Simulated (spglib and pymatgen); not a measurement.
Total pair distribution g(r) of the ideal crystal, all pairs weighted alike, broadened by a Gaussian of σ = 0.08 Å:

```
r (Å) | g(r)
      0.7 |  0.00
      0.8 | # 0.09
      0.9 | ############ 0.77
      1.0 | ####################### 1.49
      1.1 | ########## 0.62
      1.2 | # 0.09
      1.3 | ###### 0.39
      1.4 | #################### 1.27
      1.5 | ############################## 1.92
      1.6 | ####################### 1.49
      1.7 | ########### 0.74
      1.8 | ###### 0.36
      1.9 | # 0.09
      2.0 |  0.01
      2.1 | ## 0.11
      2.2 | ###### 0.36
      2.3 | ########### 0.70
      2.4 | ################### 1.22
      2.5 | ###################### 1.39
      2.6 | #################### 1.29
      2.7 | ##################### 1.37
      2.8 | ################## 1.14
      2.9 | ############ 0.76
      3.0 | ########### 0.70
      3.1 | ################### 1.22
      3.2 | ##################### 1.34
      3.3 | ################ 1.04
      3.4 | ############# 0.85
      3.5 | ############ 0.79
      3.6 | ################ 1.01
      3.7 | ################### 1.18
      3.8 | ################# 1.08
      3.9 | ################# 1.11
      4.0 | ################## 1.14
      4.1 | ################ 1.04
      4.2 | ############# 0.83
      4.3 | ############# 0.86
      4.4 | ################## 1.17
      4.5 | ################## 1.15
      4.6 | ################## 1.14
      4.7 | ################ 1.05
      4.8 | ############## 0.91
      4.9 | ############## 0.91
      5.0 | ############## 0.92
      5.1 | ############## 0.87
      5.2 | ############## 0.91
      5.3 | ############### 0.93
      5.4 | ################ 1.04
      5.5 | ################# 1.10
      5.6 | ################ 1.04
      5.7 | ############## 0.92
      5.8 | ############### 0.96
      5.9 | ############### 0.97
      6.0 | ############## 0.92
```

**Question.** To which candidate does the pair distribution belong?
A) SrP2H4O6, P-1 (No. 2), a = 5.8775 Å, b = 7.2476 Å, c = 8.2492 Å, α = 98.02°, β = 104.28°, γ = 106.40°
B) SrCo2(PO4)2, P-1 (No. 2), a = 5.0749 Å, b = 8.7405 Å, c = 9.4255 Å, α = 113.89°, β = 102.83°, γ = 92.95°
C) SrFe2(P2O7)2, P-1 (No. 2), a = 4.8699 Å, b = 7.2011 Å, c = 7.9791 Å, α = 89.64°, β = 87.41°, γ = 72.95°
D) SrCuH6O5, P2/c (No. 13), a = 5.4674 Å, b = 6.2967 Å, c = 7.9773 Å, α = γ = 90.00°, β = 107.79°

**Answer.** A, SrP2H4O6, P-1 (No. 2), a = 5.8775 Å, b = 7.2476 Å, c = 8.2492 Å, α = 98.02°, β = 104.28°, γ = 106.40°

Other candidates: SrCuH6O5, DFT-relaxed, Materials Project mp-555369; SrCo2(PO4)2, DFT-relaxed, Materials Project mp-18659; SrFe2(P2O7)2, DFT-relaxed, Materials Project mp-556067.

The structure is the DFT-relaxed one (GGA, GGA+U or r2SCAN) of Materials Project entry mp-765294. (spglib and pymatgen; tolerance 0.01 Å.)
